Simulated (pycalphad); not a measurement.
An equivalent pycalphad script:

```python
from pycalphad import Database, equilibrium, calculate, variables as v
import numpy as np
db = Database('COST507.tdb')
comps = ['MG', 'ZN', 'VA']
phases = ['HCP_A3', 'HCP_ZN', 'LAVES_C14', 'LIQUID', 'MG2ZN11', 'MG2ZN3', 'MG7ZN3', 'MGZN', 'MGZN2']
eq = equilibrium(db, comps, phases, {v.X('ZN'): 0.2377, v.T: np.arange(1150, 349, -40), v.P: 101325, v.N: 1}, output=['HM', 'SM'])
```

Computed with pycalphad from the COST 507 light-alloy database (1999), at 1 atm. The database dates from 1999; later assessments differ in places, in temperatures and in the compounds included. Amounts are mole fractions of atoms.

Results at three of the temperatures:

```
T = 990.00 K, P = 101325 Pa, N = 1 mol of atoms
G = -55745 J/mol, H = 24393 J/mol, S = 80.95 J/(mol K)  (SER reference)
chemical potentials (J/mol): Mg -49031, Zn -77278
phase             fraction      x(Mg)      x(Zn)
LIQUID              1.0000     0.7623     0.2377
```

```
T = 910.00 K, P = 101325 Pa, N = 1 mol of atoms
G = -49392 J/mol, H = 21430 J/mol, S = 77.83 J/(mol K)  (SER reference)
chemical potentials (J/mol): Mg -42965, Zn -70004
phase             fraction      x(Mg)      x(Zn)
LIQUID              1.0000     0.7623     0.2377
```

```
T = 590.00 K, P = 101325 Pa, N = 1 mol of atoms
G = -27176 J/mol, H = 3662 J/mol, S = 52.27 J/(mol K)  (SER reference)
chemical potentials (J/mol): Mg -22278, Zn -42884
phase             fraction      x(Mg)      x(Zn)
HCP_A3              0.5715     0.9740     0.0260
MGZN                0.4285     0.4800     0.5200
```

Changes of the phase set, refined by bisection:

```csv
T (°C),phases above,phases below
415.3,liquid,hcp + liquid
341.0,hcp + liquid,hcp + MG7ZN3
322 ± 5,hcp + MG7ZN3,hcp + MGZN
```

Database names, with the compositions (at.%) that they take in these runs: MGZN: Zn 52 Mg 48. HCP_A3 is hcp.
